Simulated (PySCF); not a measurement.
Gas-phase reaction: I2 + H2O → HOI + HI

Computed with PySCF and rigid-rotor harmonic-oscillator thermochemistry at 1 bar. † marks an energy on the PBE0/def2-TZVP geometry and frequencies. CCSD(T) freezes the core. All species are closed-shell singlets. I: scalar-relativistic def2 core potential, no spin-orbit coupling. CCSD(T) isn't extrapolated to the basis-set limit; its ΔH°(298 K) is 133.5 kJ in def2-SVP and 130.1 kJ in def2-TZVPP. The harmonic model lacks anharmonicity and excited electronic states, which grow with temperature; levels with a mode under 35 cm⁻¹ are left out.

ΔH° and ΔS° at 298 K: BLYP/def2-TZVP† 121 kJ, 12 J/K; CCSD(T)/def2-SVP† 134 kJ, 12 J/K; HF/def2-TZVP† 148 kJ, 12 J/K; M06-2X/def2-TZVP† 146 kJ, 12 J/K.

With the heat capacities included, give log10 K (1 bar) at 1400, 1600, 1800, 2000, 2500 K from BLYP/def2-TZVP†, CCSD(T)/def2-SVP†, HF/def2-TZVP†, M06-2X/def2-TZVP†.


| T (K) | BLYP/def2-TZVP† | CCSD(T)/def2-SVP† | HF/def2-TZVP† | M06-2X/def2-TZVP† |
|---|---|---|---|---|
| 1400 | -3.8 | -4.3 | -4.8 | -4.8 |
| 1600 | -3.3 | -3.7 | -4.1 | -4.1 |
| 1800 | -2.8 | -3.2 | -3.6 | -3.5 |
| 2000 | -2.4 | -2.8 | -3.1 | -3.1 |
| 2500 | -1.8 | -2.1 | -2.3 | -2.3 |
